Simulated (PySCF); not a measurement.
Gas-phase reaction: 2 AuH = Au₂ + 2 H

Energies from PySCF, thermal terms from the rigid-rotor harmonic-oscillator model, ideal gas at 1 bar. † marks an energy on the PBE0/def2-TZVP geometry and frequencies; other levels use their own. Open shells (unrestricted): H (multiplicity 2); the rest are closed-shell singlets. Au: scalar-relativistic def2 core potential, no spin-orbit coupling.

PBE0/def2-TZVP gives ΔH°(298 K) = 355 kJ.

Question: What do r2SCAN/def2-TZVP†, PBE/def2-TZVP†, PBE0/def2-QZVP† give?

Answer: r2SCAN/def2-TZVP†: 381 kJ; PBE/def2-TZVP†: 370 kJ; PBE0/def2-QZVP†: 360 kJ. For scale, ΔH°(298 K) is 355 kJ at this level, 368 kJ at ωB97M-V/def2-TZVP†, and runs from 229 to 561 kJ over the 18 levels computed († marks an energy on the PBE0/def2-TZVP geometry).
